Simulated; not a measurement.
**1T-SbTeBr monolayer in a perpendicular field**

What dipole does a perpendicular field induce in the 1T-SbTeBr monolayer, and does the gap follow? A positive field points along +c.

Program: an electronic-structure code. Level of theory: plane-wave DFT, PBE-D3(BJ), built-in PAW. Results are calculated unless marked as measured.

Report form: the programs' logs are mostly left out.

**1. The structure**

The cell holds 3 atoms: 1 Br, 1 Sb and 1 Te. Cell: a = 4.197 Å, b = 4.197 Å, c = 37.012 Å, α = 90.0°, β = 90.0°, γ = 120.0°. Vacuum lies along c.

**2. Relaxing the slab**

The starting cell is a guess, so the in-plane lattice and the atoms are relaxed first, with the slab cut off from its images along the normal.

input.yaml

```yaml
crystal:
  lattice:
    - [4.1965, 0.0, 0.0]
    - [-2.09825, 3.634275607, 0.0]
    - [0.0, 0.0, 37.0120004011]
  atoms:
    - { symbol: Br, position: [0.6666666667, 0.3333333333, 0.4593104889] }
    - { symbol: Sb, position: [0.0, 0.0, 0.4974270725] }
    - { symbol: Te, position: [0.3333333333, 0.6666666667, 0.5406895111] }
  periodic: [true, true, false]
kpoints:
  mp_grid: { grid: [12, 12, 1] }
hamiltonian:
  xc: pbe
  dispersion: d3bj
scf:
  occupations: { method: fermi_dirac, width: 0.05 }
  convergence: { dr2_threshold: 1.0e-09 }
relax:
  f_tol: 0.004
  max_steps: 90
  cell: {}
output:
  write_potential: true
  write_density: true
  volumetric_format: npy
```

Run with:

```
$ dft run input.yaml --threads 2 --pin off --max-ram 3072MiB --backend cpu --events-out ev --progress --plain --runs-dir out
```

Wall time 89 s (2 threads of Intel Xeon Platinum 8259CL at 2.50GHz (Skylake/Cascade Lake), shared host); peak memory 0.84 GiB; 2.9 min of CPU time.

The steps of the relaxation:

| step | energy less that of the first step (eV) | largest force component (eV/Å) | volume (Å³) |
| --- | --- | --- | --- |
| 1 | 0.0000 | 1.7660 | 564.48 |
| 2 | -0.3546 | 0.5476 | 569.46 |
| 3 | -0.3906 | 0.2224 | 568.78 |
| 4 | -0.3957 | 0.0606 | 564.51 |
| 5 | -0.3981 | 0.0291 | 557.44 |
| 6 | -0.3982 | 0.0016 | 556.46 |
| 7* | -0.3980 | 0.0017 | 556.46 |

Relaxation steps marked * repeat the geometry before them on a plane-wave basis chosen anew for their cell, so energy and pressure can jump there.

The run keeps the 6 symmetry operations that it works with, so distortions that break them were not tested.

```csv
cell as run,before,after,change
a (Å),4.197,4.167,-0.7 %
b (Å),4.197,4.167,-0.7 %
```

The atoms that moved most (Å, along periodic axes as changes of fractional coordinates times the final cell, across vacuum about the mean position):

| atom | dx | dy | dz | length |
| --- | --- | --- | --- | --- |
| Br1 | 0.000 | 0.000 | -0.312 | 0.312 |
| Te3 | 0.000 | 0.000 | 0.227 | 0.227 |
| Sb2 | 0.000 | 0.000 | 0.085 | 0.085 |

The relaxed structure:

```cif
data_structure
_symmetry_space_group_name_H-M 'P 1'
_symmetry_Int_Tables_number 1
_cell_length_a 4.1666
_cell_length_b 4.1666
_cell_length_c 37.0120
_cell_angle_alpha 90.000
_cell_angle_beta 90.000
_cell_angle_gamma 120.000
_cell_volume 556.46
loop_
_atom_site_label
_atom_site_type_symbol
_atom_site_fract_x
_atom_site_fract_y
_atom_site_fract_z
_atom_site_occupancy
Br1 Br 0.66667 0.33333 0.45089 1
Sb2 Sb 0.00000 0.00000 0.49973 1
Te3 Te 0.33333 0.66667 0.54681 1
```

The lattice constant a goes from 4.197 to 4.167 Å.

**3. Single point, field 0**

A sawtooth potential applies the field, turning back in the middle of the vacuum. With the dipole correction the typed value is the field outside the slab. The induced dipole is small, so the SCF threshold is tight.

The cell differs from the one that the last finished run ended in (c 37.012 → 21.550 Å).

input.yaml

```yaml
crystal:
  lattice:
    - [4.1665766127, 0.0, 0.0]
    - [-2.0832883064, 3.6083611934, 0.0]
    - [0.0, 0.0, 21.550292208]
  atoms:
    - { symbol: Br, position: [0.6666666667, 0.3333333333, 0.4176277478] }
    - { symbol: Sb, position: [0.0, 0.0, 0.5015043445] }
    - { symbol: Te, position: [0.3333333333, 0.6666666667, 0.5823722522] }
kpoints:
  mp_grid: { grid: [12, 12, 1] }
  band_path:
    path: [[0, 0, 0], [0.5, 0, 0], [0.33333333, 0.33333333, 0], [0, 0, 0]]
    npoints: 16
hamiltonian:
  xc: pbe
  dispersion: d3bj
scf:
  occupations: { method: fermi_dirac, width: 0.02585 }
  convergence: { dr2_threshold: 1.0e-10 }
efield:
  axis: 3
  dipole_correction: true
  ramp_position: 0.97
  ramp_width: 0.06
  amplitude: 0
output:
  dos: { projected: true, e_range: [-6, 5] }
  write_potential: true
  write_density: true
  volumetric_format: npy
  elf: true
```

The job ended after 14 s (2 threads; peak memory 0.67 GiB; 28 s of CPU time).

Numbers from this step:

```yaml
gap_on_the_k_mesh: 1.459 eV
dipole_along_the_normal: 0.07806 e·Å
gap_along_the_path: 1.436 eV
smallest_direct_gap_along_the_path: 1.876 eV
step_between_the_vacuum_levels: -0.9395 eV
ionisation_energy_upper_face: 5.266 eV
electron_affinity_upper_face: 3.830 eV
ionisation_energy_lower_face: 6.205 eV
gap_the_smaller_of_path_and_mesh: 1.436 eV
```

Running mean over a fixed 2.7 Å (it still follows the layers) of the planar mean; the ramp of the sawtooth is left out. Electron's electrostatic potential energy less the Fermi level against z:

```
z (Å)  electron's electrostatic potential energy less the Fermi level (eV)
 2.87                                                                 5.47
 3.30                                                                 5.47
 3.74                                                                 5.47
 4.17                                                                 5.47
 4.60                                                                 5.47
 5.03                                                                 5.47
 5.46                                                                 5.46
 5.89                                                                 5.45
 6.32                                                                 5.40
 6.75                                                                 5.21
 7.18                                                                 4.43
 7.61                                                                 2.75
 8.05                                                                0.925
 8.48                                                               -0.334
 8.91                                                                -1.53
 9.34                                                                -3.02
 9.77                                                                -4.26
10.20                                                                -4.44
10.63                                                                -4.05
10.92                                                                -3.77
11.35                                                                -3.41
11.78                                                                -2.99
12.21                                                                -2.18
12.64                                                               -0.864
13.07                                                                0.474
13.50                                                                 1.71
13.94                                                                 2.45
14.37                                                                 3.14
14.80                                                                 3.99
15.23                                                                 4.37
15.66                                                                 4.48
16.09                                                                 4.51
16.52                                                                 4.52
16.95                                                                 4.53
17.38                                                                 4.53
17.81                                                                 4.53
18.25                                                                 4.53
18.68                                                                 4.53
```

The density of states has structure finer than the step of the table below, so its rows give means over 0.2 eV, whole bins alone (the curve runs from -6 to 2.68 eV). Peaks (eV: height): -4.76: 6.85, -2.53: 11.1, -2.33: 27.2, -2.17: 10.3, -1.20: 6.82, 2.24: 8.45, 2.57: 9.07.

Table of density of states by energy, zero at the Fermi level of the run, which the smearing sets inside the gap; means over each step:

| energy (eV) | density of states (states/eV a cell) |
| --- | --- |
| -5.4 | 0 |
| -5.2 | 0.00412 |
| -5.0 | 1.81 |
| -4.8 | 3.12 |
| -4.6 | 1.46 |
| -4.4 | 2.53 |
| -4.2 | 2.17 |
| -4.0 | 2.65 |
| -3.8 | 4.02 |
| -3.6 | 3.79 |
| -3.4 | 2.77 |
| -3.2 | 2.10 |
| -3.0 | 1.98 |
| -2.8 | 1.55 |
| -2.6 | 2.89 |
| -2.4 | 6.87 |
| -2.2 | 4.32 |
| -2.0 | 4.50 |
| -1.8 | 2.10 |
| -1.6 | 2.14 |
| -1.4 | 2.22 |
| -1.2 | 3.15 |
| -1.0 | 2.12 |
| -0.8 | 2.01 |
| -0.6 | 0 |
| -0.4 | 0 |
| -0.2 | 0 |
| 0.0 | 0 |
| 0.2 | 0 |
| 0.4 | 0 |
| 0.6 | 1.6e-4 |
| 0.8 | 0.0717 |
| 1.0 | 0.288 |
| 1.2 | 1.23 |
| 1.4 | 2.73 |
| 1.6 | 3.30 |
| 1.8 | 4.29 |
| 2.0 | 1.80 |
| 2.2 | 4.48 |
| 2.4 | 3.32 |

Projected DOS per atom over height of the atomic layer and energy from the Fermi level. Layers: Br Sb Te from below.

Values in states/eV, 22 rows by 3 columns, each cell a mean:
```
0.55 2.43 1.55
0.34 1.72 1.02
0.49 2.23 1.05
0.25 1.23 0.52
0.02 0.17 0.07
0.00 0.00 0.00
0.00 0.00 0.00
0.00 0.00 0.00
0.22 0.18 0.30
0.93 0.60 1.10
0.65 0.44 1.09
1.01 0.27 1.42
2.48 0.22 2.57
1.28 0.17 0.74
1.24 0.45 0.31
1.56 0.83 0.56
1.74 1.11 0.76
0.89 0.80 0.53
0.68 0.77 0.55
0.50 0.60 0.41
0.00 0.00 0.00
0.00 0.00 0.00
```
Columns: height of the atomic layer (Å) from 9 to 12.6; rows upwards: energy from the Fermi level (eV) from -5.96 to 2.68.

Electronic bands along the path, in eV, zero at the Fermi level of the run, which the smearing sets inside the gap:

```
  point  band 16  band 17  band 18  band 19  band 20  band 21  band 22  band 23
      Γ    -2.53    -1.33    -1.33    -1.21     0.70     1.48     1.48     4.05
halfway    -3.09    -2.36    -1.66    -1.02     1.21     2.12     2.53     4.52
      M    -3.53    -2.33    -1.92    -1.75     1.47     2.39     2.42     4.09
halfway    -3.83    -2.41    -2.20    -1.31     1.95     2.31     2.63     4.65
      K    -4.32    -2.52    -2.18    -1.22     1.80     2.70     2.89     6.26
halfway    -3.09    -2.33    -2.05    -0.84     1.67     1.95     2.63     4.72
      Γ    -2.53    -1.33    -1.33    -1.21     0.70     1.48     1.48     4.05
```

ELF in the ca plane at fractional y = 0.000, with atoms of Sb within 0.2 Å of it. It is the smooth field of the valence electrons, not physical close to the nuclei.

Ten even steps from '0' (0.00) to '9' (0.78), each cell a mean:
```
00000000000000000000155200143210000000000000
00000000000000000001135433444322100000000000
00000000000000001234323444455555421000000000
00000000000000013578753234467788753100000000
00000000000000024799984112467788875210000000
00000000000000125799985111367788975210000000
00000000000000024689863222467788864200000000
00000000000000002456533344556776542100000000
00000000000000000112124544444443210000000000
00000000000000000000145311243211000000000000
00000000000000000000255200133200000000000000
```
Columns run along c (16.0 Å, from fractional 0.09 to 0.83 of the cell), rows up along a (4.2 Å). Atoms in or near the plane, at fractional coordinates: Sb at (0.50, 0.00).

Valence density in the ca plane at fractional y = 0.000, with atoms of Sb within 0.2 Å of it. It is the smooth field of the valence electrons, not physical close to the nuclei.

Ten steps, logarithmic in the rise over the least value, from '0' (0 e/Å³) to '9' (17 e/Å³), each cell a mean:
```
00000000000000000000013689631000000000000000
00000000000000000000012355421100000000000000
00000000000000000000011222211110000000000000
00000000000000000001111111111111000000000000
00000000000000000011111000111221100000000000
00000000000000000011211000111221100000000000
00000000000000000011111111111111000000000000
00000000000000000001111112111111000000000000
00000000000000000000011244321100000000000000
00000000000000000000012577531100000000000000
00000000000000000000013699731000000000000000
```
Columns run along c (16.0 Å, from fractional 0.09 to 0.83 of the cell), rows up along a (4.2 Å). Atoms in or near the plane, at fractional coordinates: Sb at (0.50, 0.00).

Electrostatic potential energy in the ca plane at fractional y = 0.000, with atoms of Sb within 0.2 Å of it. With pseudopotentials it is smooth inside the atoms' cores, unlike the true potential.

Values in eV, 6 rows by 16 columns, each cell a mean:
```
  4   4   4   4   4   2 -17 -26  -9   2   3   3   3   3   3   4
  4   4   4   4   3   2  -4 -10  -2   1   3   3   3   3   3   4
  4   4   4   4   3   0   1   1  -2  -3   2   3   3   3   3   4
  4   4   4   4   3   0   1   0  -2  -2   2   3   3   3   3   4
  4   4   4   4   4   2  -7 -17  -3   1   3   3   3   3   3   4
  4   4   4   4   4   1 -19 -27 -11   2   3   3   3   3   3   4
```
Columns run along c (16.0 Å, from fractional 0.17 to 0.91 of the cell; values clipped at the 3rd and 97th percentile), rows up along a (4.2 Å). Atoms in or near the plane, at fractional coordinates: Sb at (0.50, 0.00).

The gap is 1.44 eV, with the valence edge 5.27 eV and the conduction edge 3.83 eV under the upper vacuum level. Spin-orbit coupling, left out in this run, matters for the bands of elements this heavy.

**4. Atoms held, field 0.1 V/Å**

Edit input.yaml of step 3 so:

```diff
@@ -25,5 +25,4 @@
   ramp_width: 0.06
-  amplitude: 0
+  amplitude: 0.1
 output:
-  dos: { projected: true, e_range: [-6, 5] }
   write_potential: true
@@ -31,2 +30 @@
   volumetric_format: npy
-  elf: true
```

It took 14 s on 2 threads; peak memory 0.59 GiB; 27 s of CPU time.

The dipole is 0.125 e·Å, 0.0469 e·Å from its value without field, and the gap 1.436 eV.

**5. Single point, field -0.1 V/Å**

Edit input.yaml of step 4 so:

```diff
@@ -25,3 +25,3 @@
   ramp_width: 0.06
-  amplitude: 0.1
+  amplitude: -0.1
 output:
```

Elapsed: 14 s, on 2 threads; peak memory 0.61 GiB.

The dipole is 0.0311 e·Å, -0.0469 e·Å from its value without field, and the gap 1.435 eV.

**6. Response, atoms held**

This step: plane-wave DFT, PBE-D3(BJ), built-in PAW; response to a field along the normal, atoms held.

The dipoles give the slope, and the difference of two potentials shows where the field is screened.

This step gave:

```yaml
equivalent_conductor_thickness_p_eps_0ae: 5.643 Å
distance_between_the_outer_atoms: 3.550 Å
```

Dipole of the cell against applied field:

| applied field (V/Å) | dipole of the cell (e·Å) |
| --- | --- |
| -0.1000 | 0.0311 |
| 0.0000 | 0.0781 |
| 0.1000 | 0.125 |

Local field over the applied field, running mean. From the potentials at -0.1 and 0.1 V/Å; running mean over 2.5 Å. Local field over applied field against z:

```csv
z (Å),local field over applied field
4.5,0.999
5.0,0.998
5.5,0.993
6.0,0.978
6.5,0.938
7.0,0.850
7.5,0.709
8.0,0.543
8.5,0.373
9.0,0.224
9.5,0.125
10.0,0.0721
10.5,0.0396
11.0,0.0241
11.5,0.0209
12.0,0.0366
12.5,0.0975
13.0,0.225
13.5,0.390
14.0,0.568
14.5,0.735
15.0,0.866
15.5,0.943
16.0,0.978
16.5,0.992
17.0,0.997
17.5,0.999
```

Electrons, planar mean, per unit field. Induced electron density against z:

| z (Å) | induced electron density (e/Å³ per V/Å) |
| --- | --- |
| 4.5 | 2.3e-6 |
| 5.0 | 8.3e-6 |
| 5.5 | 2.9e-5 |
| 6.0 | 9.4e-5 |
| 6.5 | 2.9e-4 |
| 7.0 | 8.3e-4 |
| 7.5 | 0.00202 |
| 8.0 | 0.00334 |
| 8.5 | 0.00229 |
| 9.0 | 0.00104 |
| 9.5 | 5.6e-4 |
| 10.0 | -9.8e-5 |
| 10.5 | 3.2e-6 |
| 11.0 | 7.0e-4 |
| 11.5 | 2.1e-4 |
| 12.0 | -3.9e-4 |
| 12.5 | -7.1e-4 |
| 13.0 | -0.00142 |
| 13.5 | -0.00306 |
| 14.0 | -0.00297 |
| 14.5 | -0.00164 |
| 15.0 | -7.2e-4 |
| 15.5 | -2.8e-4 |
| 16.0 | -1.1e-4 |
| 16.5 | -3.7e-5 |
| 17.0 | -1.3e-5 |
| 17.5 | -4.1e-6 |

The smaller of the gaps on the path and on the k-mesh, counted as 0 under 0.03 eV. The gap stays at 1.44 eV for applied field from -0.1 to 0.1 V/Å.

By hand: between -0.1 and 0.1 V/Å the dipole changes by 0.09378 e·Å, a slope of 0.4689 e·Å²/V. A perfect conductor of thickness t has p = ε₀AEt, so t = 180.95 × 0.4689 / 15.035 = 5.64 Å (e/ε₀ = 180.95 V·Å, A in Å²).

The induced dipole is that of a conductor 5.64 Å thick.

**7. What came out**

```json
{
  "gap without field": "1.44 eV",
  "ionisation energy, upper face": "5.27 eV",
  "electron affinity, upper face": "3.83 eV",
  "step between the vacuum levels": "-0.939 eV",
  "equivalent conductor thickness, atoms held": "5.64 Å"
}
```

**Reading.** The induced dipole equals that of a perfect conductor 5.64 Å thick, while the outer atoms lie 3.55 Å apart; an out-of-plane ε follows only once a thickness t is chosen, by 1 − 1/ε = 5.64 Å / t. The two faces differ: the vacuum level above lies 0.94 eV lower than the one below. The gap stays within 0.01 eV of 1.44 eV over the fields run, up to 0.1 V/Å in size. Semilocal functionals give gaps that are too small, and excitons are not included. Spin-orbit coupling is left out, which matters for the bands of elements this heavy.

[Logs are printed without paths, hosts, clocks, repeated set-up lines and the standing remarks that a program may print on its own settings, such as how far it seeks lower states.]

[Hosts, paths, dates, database ids (printed as entryN), source tags and the programs' standing remarks are cut or masked in the printed files.]

[Maps of the electrostatic potential energy from the program leave out the sawtooth potential of an applied field or a dipole correction, so their vacuum need not be flat; planar profiles and work functions include it.]

[The density of states shown here was stored with 400 of the rows of the run's finer table, so its peaks can read low, often by over a quarter, or be missed, and its means over a window can be off by a tenth or more.]
